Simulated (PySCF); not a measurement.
Gas-phase reaction: 2 Ge3H8 + 3 F2 + H2 → 6 GeH3F

Computed with PySCF and rigid-rotor harmonic-oscillator thermochemistry at 1 bar. † marks an energy on the PBE0/def2-TZVP geometry and frequencies; other levels use their own. CCSD(T) freezes the core. 6-31G* has spherical d functions here. All species are closed-shell singlets. Ge: all electrons, no relativistic terms. CCSD(T) isn't extrapolated to the basis-set limit.

```csv
level,"ΔH°(298 K), kJ"
BLYP/def2-TZVP†,-1731
CCSD(T)/def2-SVP†,-1769
HF/6-31G*,-1938
HF/def2-TZVP†,(withheld)
M06-2X/def2-TZVP†,-1949
PBE0/def2-SVP†,(withheld)
r2SCAN/def2-TZVP†,(withheld)
ωB97X-V/def2-TZVP†,(withheld)
```

### Question
What belongs in the gaps?

### Answer

- HF/def2-TZVP†, ΔH°(298 K), kJ: -2061
- PBE0/def2-SVP†, ΔH°(298 K), kJ: -1726
- r2SCAN/def2-TZVP†, ΔH°(298 K), kJ: -1770
- ωB97X-V/def2-TZVP†, ΔH°(298 K), kJ: -1805
